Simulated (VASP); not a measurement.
# VSe2: structure and properties in VASP, part 3 of 14

Aim: relax VSe2, then compute properties on the relaxed cell. The start is a computed cell from the Materials Project.

VASP 6.6.1, plane waves and PAW; the level of theory is named at each step.

So far, largest spin moment in the PAW sphere (μB): step 2 (magnetic order: ferromagnetic) 1.42; step 3 (magnetic order: antiferromagnetic, q = (0, 0, 1/2)) 1.42.

### Step 4. Magnetic order: antiferromagnetic, q = (1/2, 1/2, 1/2)

Level of this step: PBEsol, DFT+U (V d 5 eV), spin-polarised from an antiferromagnetic start; plane waves and PAW (V_sv, Se) (VASP).

Next, a pattern with opposite moments, which needs a doubled cell; q is given in the reciprocal vectors of the primitive cell.

Contents of INCAR:

```
SYSTEM = VSe2
PREC = Accurate
ENCUT = 400
EDIFF = 1E-06
NELM = 100
ISMEAR = 0
SIGMA = 0.05
LREAL = .FALSE.
ALGO = Normal
GGA = PS
NBANDS = 34
ISPIN = 2
MAGMOM = 2 -2 0 0 0 0
LDAU = .TRUE.
LDAUTYPE = 2
LDAUL = 2 -1
LDAUU = 5 0
LDAUJ = 0 0
LDAUPRINT = 1
LASPH = .TRUE.
LMAXMIX = 4
LORBIT = 11
LWAVE = .FALSE.
LCHARG = .FALSE.
KPAR = 8
ISIF = 2
```

Contents of POSCAR:

```
VSe2
1.0
    6.8526184432      0.0000000000      0.0000000000
    1.7131546108      2.9672708271      0.0000000000
    3.4263092216      0.0000000000      6.3497077700
V Se
2 4
Direct
    0.0000000000      0.0000000000      0.0000000000
    0.5000000000      0.0000000000      0.0000000000
    0.7873021400      0.3333333300      0.7587290600
    0.2873021400      0.3333333300      0.7587290600
    0.7126978600      0.6666666700      0.2412709400
    0.2126978600      0.6666666700      0.2412709400
```

Contents of KPOINTS:

```
Automatic mesh
0
Gamma
8 8 8
0 0 0
```

PAW data sets: V_sv and Se (PBE family, release 64).

Run with:

```console
$ mpirun -np 8 vasp_std
```

The program printed:

```text
[... set-up lines as in an earlier step ...]
 entering main loop
       N       E                     dE             d eps       ncg     rms          rms(c)
DAV:   1     0.431363585084E+03    0.43136E+03   -0.21975E+04 23536   0.115E+03
DAV:   2    -0.450011125246E+00   -0.43181E+03   -0.41294E+03 23290   0.348E+02
DAV:   3    -0.353991662515E+02   -0.34949E+02   -0.33843E+02 26044   0.901E+01
DAV:   4    -0.362997364800E+02   -0.90057E+00   -0.89602E+00 24454   0.134E+01
DAV:   5    -0.363098994133E+02   -0.10163E-01   -0.10156E-01 24336   0.164E+00    0.299E+01
DAV:   6    -0.390385785510E+02   -0.27287E+01   -0.63316E+01 25220   0.630E+01    0.363E+01
DAV:   7    -0.301773789626E+02    0.88612E+01   -0.69357E+01 24156   0.673E+01    0.122E+01
DAV:   8    -0.293892135290E+02    0.78817E+00   -0.72791E+00 21796   0.136E+01    0.572E+00
DAV:   9    -0.296197649937E+02   -0.23055E+00   -0.26766E+00 22048   0.651E+00    0.318E+00
DAV:  10    -0.298346716285E+02   -0.21491E+00   -0.43915E-01 22564   0.378E+00    0.215E+00
DAV:  11    -0.299675321875E+02   -0.13286E+00   -0.12371E-01 21640   0.261E+00    0.103E+00
DAV:  12    -0.300120821397E+02   -0.44550E-01   -0.37166E-02 22544   0.123E+00    0.702E-01
DAV:  13    -0.300315228569E+02   -0.19441E-01   -0.18194E-02 21184   0.922E-01    0.430E-01
DAV:  14    -0.300405674230E+02   -0.90446E-02   -0.16493E-02 21408   0.777E-01    0.293E-01
DAV:  15    -0.300424139144E+02   -0.18465E-02   -0.22623E-03 22704   0.374E-01    0.144E-01
DAV:  16    -0.300442075639E+02   -0.17936E-02   -0.39619E-03 23070   0.400E-01    0.134E-01
DAV:  17    -0.300451253623E+02   -0.91780E-03   -0.12890E-03 21278   0.238E-01    0.113E-01
DAV:  18    -0.300454968270E+02   -0.37146E-03   -0.37498E-04 22008   0.104E-01    0.105E-01
DAV:  19    -0.300467103759E+02   -0.12135E-02   -0.37906E-03 23322   0.367E-01    0.871E-02
DAV:  20    -0.300481434281E+02   -0.14331E-02   -0.90864E-03 21340   0.545E-01    0.720E-02
DAV:  21    -0.300490024873E+02   -0.85906E-03   -0.45336E-03 21224   0.379E-01    0.552E-02
DAV:  22    -0.300495266136E+02   -0.52413E-03   -0.29203E-03 22396   0.322E-01    0.433E-02
DAV:  23    -0.300497719019E+02   -0.24529E-03   -0.15379E-03 21268   0.220E-01    0.365E-02
DAV:  24    -0.300499116502E+02   -0.13975E-03   -0.86714E-04 21720   0.179E-01    0.227E-02
DAV:  25    -0.300499715476E+02   -0.59897E-04   -0.44511E-04 21296   0.126E-01    0.133E-02
DAV:  26    -0.300499890736E+02   -0.17526E-04   -0.12185E-04 21556   0.631E-02    0.776E-03
DAV:  27    -0.300499947269E+02   -0.56533E-05   -0.70203E-05 21308   0.529E-02    0.555E-03
DAV:  28    -0.300499969798E+02   -0.22528E-05   -0.51841E-06 20496   0.141E-02    0.213E-03
DAV:  29    -0.300499971671E+02   -0.18732E-06   -0.20345E-06 11056   0.937E-03
   1 F= -.30049997E+02 E0= -.30049441E+02  d E =-.111286E-02  mag=    -0.0000
```

Wall time 2.3 min (8 MPI ranks of Intel Xeon 6975P-C (Granite Rapids), shared host); peak memory 5.8 GiB; 16 min of CPU time.

From OUTCAR (step 4):

```text
  LATTYP: Found a body centered orthorhombic cell.
 ALAT       =     3.4263092216
 B/A-ratio  =     1.7320508076
 C/A-ratio  =     3.7064417479

 Subroutine GETGRP returns: Found  4 space group operations
 (whereof  4 operations were pure point group operations)

The static configuration has the point symmetry C_2h.

 Found    150 irreducible k-points:

   k-points           NKPTS =    150   k-points in BZ     NKDIM =    150   number of bands    NBANDS=     34

   dimension x,y,z NGX =    48 NGY =   24 NGZ =   48
   dimension x,y,z NGXF=    96 NGYF=   48 NGZF=   96

   ENCUT  =  400.0 eV  29.40 Ry    5.42 a.u.  11.17  5.59 11.77*2*pi/ulx,y,z

   NELECT =      50.0000    total number of electrons

atom =   1  type =  1  l = 2

 onsite density matrix

spin component  1

  0.3419 -0.0598  0.1812 -0.0155 -0.0653
 -0.0598  0.3669 -0.0611 -0.0362 -0.0845
  0.1812 -0.0611  0.7640  0.1058 -0.1046
 -0.0155 -0.0362  0.1058  0.4087 -0.0598
 -0.0653 -0.0845 -0.1046 -0.0598  0.2665

spin component  2

  0.1362  0.0045 -0.0104 -0.1003 -0.0041
  0.0045  0.2283 -0.0024  0.0171 -0.0952
 -0.0104 -0.0024  0.0463  0.0041  0.0060
 -0.1003  0.0171  0.0041  0.2085  0.0045
 -0.0041 -0.0952  0.0060  0.0045  0.1314

 occupancies and eigenvectors

  o =  0.0433  v =  0.0000  0.0000  0.0000  0.0000  0.0000  0.2647 -0.0869  0.9361  0.1506 -0.1528      0.0000  0.0000  0.0000  0.0000  0.0000  0.0000  0.0000  0.0000  0.0000  0.0000
  o =  0.0638  v =  0.0000  0.0000  0.0000  0.0000  0.0000  0.6400 -0.2883 -0.3484  0.4994 -0.3695      0.0000  0.0000  0.0000  0.0000  0.0000  0.0000  0.0000  0.0000  0.0000  0.0000
  o =  0.0762  v =  0.0000  0.0000  0.0000  0.0000  0.0000 -0.4341 -0.4297  0.0000 -0.2481 -0.7519      0.0000  0.0000  0.0000  0.0000  0.0000  0.0000  0.0000  0.0000  0.0000  0.0000
  o =  0.1547  v = -0.4245 -0.4575 -0.0000 -0.2641 -0.7353  0.0000  0.0000  0.0000  0.0000  0.0000      0.0000  0.0000  0.0000  0.0000  0.0000  0.0000  0.0000  0.0000  0.0000  0.0000
  o =  0.2763  v =  0.0000  0.0000  0.0000  0.0000  0.0000 -0.5200 -0.3991  0.0478  0.6913  0.3002      0.0000  0.0000  0.0000  0.0000  0.0000  0.0000  0.0000  0.0000  0.0000  0.0000
  o =  0.2797  v =  0.7500 -0.1225 -0.4358  0.2122 -0.4330  0.0000  0.0000  0.0000  0.0000  0.0000      0.0000  0.0000  0.0000  0.0000  0.0000  0.0000  0.0000  0.0000  0.0000  0.0000
  o =  0.2911  v =  0.0000  0.0000  0.0000  0.0000  0.0000  0.2481 -0.7519 -0.0000 -0.4341  0.4297      0.0000  0.0000  0.0000  0.0000  0.0000  0.0000  0.0000  0.0000  0.0000  0.0000
  o =  0.4063  v = -0.2847 -0.4679 -0.1272  0.8104  0.1644  0.0000  0.0000  0.0000  0.0000  0.0000      0.0000  0.0000  0.0000  0.0000  0.0000  0.0000  0.0000  0.0000  0.0000  0.0000
  o =  0.4201  v =  0.2641 -0.7353  0.0000 -0.4245  0.4575  0.0000  0.0000  0.0000  0.0000  0.0000      0.0000  0.0000  0.0000  0.0000  0.0000  0.0000  0.0000  0.0000  0.0000  0.0000
  o =  0.8872  v = -0.3262  0.1267 -0.8910 -0.2195  0.1883  0.0000  0.0000  0.0000  0.0000  0.0000      0.0000  0.0000  0.0000  0.0000  0.0000  0.0000  0.0000  0.0000  0.0000  0.0000

atom =   2  type =  1  l = 2

 onsite density matrix

spin component  1

spin component  2

 occupancies and eigenvectors

  o =  0.0433  v =  0.2647 -0.0869  0.9361  0.1506 -0.1528  0.0000  0.0000  0.0000  0.0000  0.0000      0.0000  0.0000  0.0000  0.0000  0.0000  0.0000  0.0000  0.0000  0.0000  0.0000
  o =  0.0638  v =  0.6400 -0.2883 -0.3484  0.4994 -0.3695  0.0000  0.0000  0.0000  0.0000  0.0000      0.0000  0.0000  0.0000  0.0000  0.0000  0.0000  0.0000  0.0000  0.0000  0.0000
  o =  0.0762  v = -0.4341 -0.4297  0.0000 -0.2481 -0.7519  0.0000  0.0000  0.0000  0.0000  0.0000      0.0000  0.0000  0.0000  0.0000  0.0000  0.0000  0.0000  0.0000  0.0000  0.0000
  o =  0.1547  v =  0.0000  0.0000  0.0000  0.0000  0.0000 -0.4245 -0.4575 -0.0000 -0.2641 -0.7353      0.0000  0.0000  0.0000  0.0000  0.0000  0.0000  0.0000  0.0000  0.0000  0.0000
  o =  0.2763  v = -0.5200 -0.3991  0.0478  0.6913  0.3002  0.0000  0.0000  0.0000  0.0000  0.0000      0.0000  0.0000  0.0000  0.0000  0.0000  0.0000  0.0000  0.0000  0.0000  0.0000
  o =  0.2797  v =  0.0000  0.0000  0.0000  0.0000  0.0000  0.7500 -0.1225 -0.4358  0.2122 -0.4330      0.0000  0.0000  0.0000  0.0000  0.0000  0.0000  0.0000  0.0000  0.0000  0.0000
  o =  0.2911  v =  0.2481 -0.7519 -0.0000 -0.4341  0.4297  0.0000  0.0000  0.0000  0.0000  0.0000      0.0000  0.0000  0.0000  0.0000  0.0000  0.0000  0.0000  0.0000  0.0000  0.0000
  o =  0.4063  v =  0.0000  0.0000  0.0000  0.0000  0.0000 -0.2847 -0.4679 -0.1272  0.8104  0.1644      0.0000  0.0000  0.0000  0.0000  0.0000  0.0000  0.0000  0.0000  0.0000  0.0000
  o =  0.4201  v =  0.0000  0.0000  0.0000  0.0000  0.0000  0.2641 -0.7353  0.0000 -0.4245  0.4575      0.0000  0.0000  0.0000  0.0000  0.0000  0.0000  0.0000  0.0000  0.0000  0.0000
  o =  0.8872  v =  0.0000  0.0000  0.0000  0.0000  0.0000 -0.3262  0.1267 -0.8910 -0.2195  0.1883      0.0000  0.0000  0.0000  0.0000  0.0000  0.0000  0.0000  0.0000  0.0000  0.0000

 E-fermi :   4.4049

 spin component 1
 k-point     1 :       0.0000    0.0000    0.0000
  band No.  band energies     occupation
    ...
     20       2.7815      1.00000
     21       2.9082      1.00000
     22       3.4885      1.00000
     23       3.9164      1.00000
     24       4.1412      1.00000
     25       5.0353      0.00000
     26       5.2595      0.00000
     27       5.2692      0.00000
     28       5.8486      0.00000
     29       6.1872      0.00000
    ...

 k-point     2 :       0.1250    0.0000    0.0000
  band No.  band energies     occupation
    ...
     20       2.6205      1.00000
     21       2.8378      1.00000
     22       3.4788      1.00000
     23       3.9307      1.00000
     24       4.1435      1.00000
     25       4.7376      0.00000
     26       4.9398      0.00000
     27       5.4671      0.00000
     28       5.8959      0.00000
     29       6.2673      0.00000
    ...

 k-point     3 :       0.1250    0.0000    0.1250
  band No.  band energies     occupation
    ...
     20       2.7600      1.00000
     21       2.9948      1.00000
     22       3.4956      1.00000
     23       3.8695      1.00000
     24       4.1485      1.00000
     25       4.7554      0.00000
     26       4.9100      0.00000
     27       5.4811      0.00000
     28       5.8741      0.00000
     29       6.2485      0.00000
    ...

 k-point     4 :       0.2500    0.0000    0.0000
  band No.  band energies     occupation
    ...
     21       2.6799      1.00000
     22       3.4641      1.00000
     23       3.7384      1.00000
     24       4.0700      1.00000
     25       4.3371      0.97234
     26       4.4305      0.23443
     27       5.6341      0.00000
     28       5.9389      0.00000
     29       6.4709      0.00000
     30       6.9112      0.00000
    ...

  Total        1.8691018      1.0988035      1.6827850     -0.6670979     -0.2460173      0.4266694
  in kB       23.1940213     13.6352509     20.8819826     -8.2781380     -3.0528728      5.2946178
  external PRESSURE =      19.2370849 kB  Pullay stress =       0.0000000 kB

  energy-cutoff  :      400.00
  volume of cell :      129.11
      direct lattice vectors                 reciprocal lattice vectors
     6.852618443  0.000000000  0.000000000     0.145929619 -0.084252505 -0.078743781
     1.713154611  2.967270827  0.000000000     0.000000000  0.337010020  0.000000000
     3.426309222  0.000000000  6.349707770     0.000000000  0.000000000  0.157487563

 POSITION                                       TOTAL-FORCE (eV/Angst)
 -----------------------------------------------------------------------------------
      0.00000      0.00000      0.00000         0.000000     -0.000000     -0.000000
      3.42631      0.00000      0.00000         0.000000     -0.000000     -0.000000
      8.56577      0.98909      4.81771        -0.054127      0.031250     -0.335772
      5.13946      0.98909      4.81771        -0.054127      0.031250     -0.335772
      6.85262      1.97818      1.53200         0.054127     -0.031250      0.335772
      3.42631      1.97818      1.53200         0.054127     -0.031250      0.335772
 -----------------------------------------------------------------------------------
    total drift:                                0.000000      0.000000      0.000000

  FREE ENERGIE OF THE ION-ELECTRON SYSTEM (eV)
  ---------------------------------------------------
  free  energy   TOTEN  =       -30.0499971671 eV

  energy  without entropy=      -30.0488843060  energy(sigma->0) =      -30.04944074

 total charge
# of ion       s       p       d       tot
------------------------------------------
    1        2.256   6.229   2.874  11.358
    2        2.256   6.229   2.874  11.358
    3        1.478   2.346   0.041   3.865
    4        1.478   2.346   0.041   3.865
    5        1.478   2.346   0.041   3.865
    6        1.478   2.346   0.041   3.865
--------------------------------------------------
tot         10.424  21.841   5.911  38.177

 magnetization (x)
# of ion       s       p       d       tot
------------------------------------------
    1        0.013   0.013   1.392   1.418
    2       -0.013  -0.013  -1.392  -1.418
    3        0.001   0.060  -0.002   0.059
    4       -0.001  -0.060   0.002  -0.059
    5       -0.001  -0.060   0.002  -0.059
    6        0.001   0.060  -0.002   0.059
--------------------------------------------------
tot          0.000   0.000  -0.000  -0.000

[... 6 further parts left out ...]
```

Numbers from this step:

```
SCF cycles              : 29
irreducible k-points    : 150
symmetry operations     : 4
free energy (TOTEN)     : -30.05 eV
energy at zero smearing : -30.05 eV
Fermi energy            : 4.405 eV
pressure                : 1.924 GPa
```

Spin moment in the PAW sphere by atom:

| atom | spin moment in the PAW sphere (μB) |
| --- | --- |
| V1 | 1.42 |
| V2 | -1.42 |
| Se3 | 0.06 |
| Se4 | -0.06 |
| Se5 | -0.06 |
| Se6 | 0.06 |

Force by atom:

| atom | x (eV/Å) | y (eV/Å) | z (eV/Å) | size |
| --- | --- | --- | --- | --- |
| V1 | 0.000 | 0.000 | 0.000 | 0.000 |
| V2 | 0.000 | 0.000 | 0.000 | 0.000 |
| Se3 | -0.054 | 0.031 | -0.336 | 0.342 |
| Se4 | -0.054 | 0.031 | -0.336 | 0.342 |
| Se5 | 0.054 | -0.031 | 0.336 | 0.342 |
| Se6 | 0.054 | -0.031 | 0.336 | 0.342 |

The energy lies -1.4 meV an atom from the first pattern. The run ends antiferromagnetic with a largest moment of 1.42 μB, and the mesh shows no gap.

(Continued in part 4 of 14.)

[Lines on the potential files, build, host, timing and source positions are cut from VASP's logs without a mark.]

[Logs are printed without paths, hosts, clocks, repeated set-up lines and the standing remarks that a program may print on its own settings, such as how far it seeks lower states.]

[Hosts, paths, dates, database ids (printed as entryN), source tags and the programs' standing remarks are cut or masked in the printed files.]

[A measured line is paired with the nearest computed mode of its activity, which favours agreement.]

[In band tables of VASP the shares of atoms and orbitals are scaled to a sum of 1 inside the atoms' spheres.]
